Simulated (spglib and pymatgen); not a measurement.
## SnClF: one structure

Space group Pnma (No. 62); a = 6.147 Å, b = 4.347 Å, c = 10.382 Å, α = β = γ = 90.00°

```csv
atom,site,symmetry,x,y,z
Sn,4c,.m.,0.2127,0.2500,0.9154
Cl,4c,.m.,0.3944,0.2500,0.1331
F,4c,.m.,0.3973,0.2500,0.4776
```

Question: Which lines does a powder of this crystal give with neutron radiation (λ = 1.5401 Å)?

Answer: Simulated powder pattern, neutron, λ = 1.5401 Å (kinematic, ideal powder, no thermal factors, coherent scattering alone; the 30 strongest lines at most, above 1 %, up to 2θ = 90°):

```json
[
 {"2θ (°)": "17.06", "d (Å)": "5.191", "I/Imax (%)": "66", "hkl": "(002)"},
 {"2θ (°)": "26.51", "d (Å)": "3.359", "I/Imax (%)": "67", "hkl": "(111)"},
 {"2θ (°)": "29.59", "d (Å)": "3.016", "I/Imax (%)": "84", "hkl": "(103)"},
 {"2θ (°)": "30.29", "d (Å)": "2.947", "I/Imax (%)": "64", "hkl": "(201)"},
 {"2θ (°)": "30.48", "d (Å)": "2.930", "I/Imax (%)": "86", "hkl": "(112)"},
 {"2θ (°)": "35.74", "d (Å)": "2.510", "I/Imax (%)": "81", "hkl": "(210)"},
 {"2θ (°)": "36.21", "d (Å)": "2.478", "I/Imax (%)": "71", "hkl": "(113)"},
 {"2θ (°)": "37.57", "d (Å)": "2.391", "I/Imax (%)": "35", "hkl": "(104)"},
 {"2θ (°)": "39.16", "d (Å)": "2.298", "I/Imax (%)": "53", "hkl": "(203)"},
 {"2θ (°)": "41.50", "d (Å)": "2.174", "I/Imax (%)": "100", "hkl": "(020)"},
 {"2θ (°)": "44.55", "d (Å)": "2.032", "I/Imax (%)": "44", "hkl": "(213)"},
 {"2θ (°)": "47.66", "d (Å)": "1.906", "I/Imax (%)": "44", "hkl": "(302)"},
 {"2θ (°)": "50.89", "d (Å)": "1.792", "I/Imax (%)": "73", "hkl": "(115)"},
 {"2θ (°)": "51.79", "d (Å)": "1.763", "I/Imax (%)": "62", "hkl": "(123)"},
 {"2θ (°)": "52.23", "d (Å)": "1.749", "I/Imax (%)": "48", "hkl": "(221)"},
 {"2θ (°)": "56.24", "d (Å)": "1.634", "I/Imax (%)": "72", "hkl": "(313)"},
 {"2θ (°)": "57.21", "d (Å)": "1.608", "I/Imax (%)": "34", "hkl": "(124)"},
 {"2θ (°)": "58.37", "d (Å)": "1.579", "I/Imax (%)": "54", "hkl": "(223)"},
 {"2θ (°)": "59.35", "d (Å)": "1.555", "I/Imax (%)": "54", "hkl": "(116)"},
 {"2θ (°)": "64.21", "d (Å)": "1.449", "I/Imax (%)": "33", "hkl": "(410)"},
 {"2θ (°)": "64.91", "d (Å)": "1.435", "I/Imax (%)": "33", "hkl": "(411)"},
 {"2θ (°)": "65.01", "d (Å)": "1.433", "I/Imax (%)": "54", "hkl": "(322)"},
 {"2θ (°)": "65.44", "d (Å)": "1.425", "I/Imax (%)": "35", "hkl": "(216)"},
 {"2θ (°)": "70.37", "d (Å)": "1.336", "I/Imax (%)": "43", "hkl": "(413)"},
 {"2θ (°)": "82.60", "d (Å)": "1.167", "I/Imax (%)": "37", "hkl": "(135)"},
 {"2θ (°)": "83.83", "d (Å)": "1.153", "I/Imax (%)": "45", "hkl": "(218)"},
 {"2θ (°)": "85.96", "d (Å)": "1.129", "I/Imax (%)": "47", "hkl": "(326)"},
 {"2θ (°)": "86.92", "d (Å)": "1.120", "I/Imax (%)": "41", "hkl": "(333)"},
 {"2θ (°)": "87.36", "d (Å)": "1.115", "I/Imax (%)": "63", "hkl": "(019)"},
 {"2θ (°)": "89.56", "d (Å)": "1.093", "I/Imax (%)": "33", "hkl": "(136)"}
]
```

Structure: Materials Project mp-27373, relaxed with DFT. (spglib and pymatgen; tolerance 0.01 Å.)
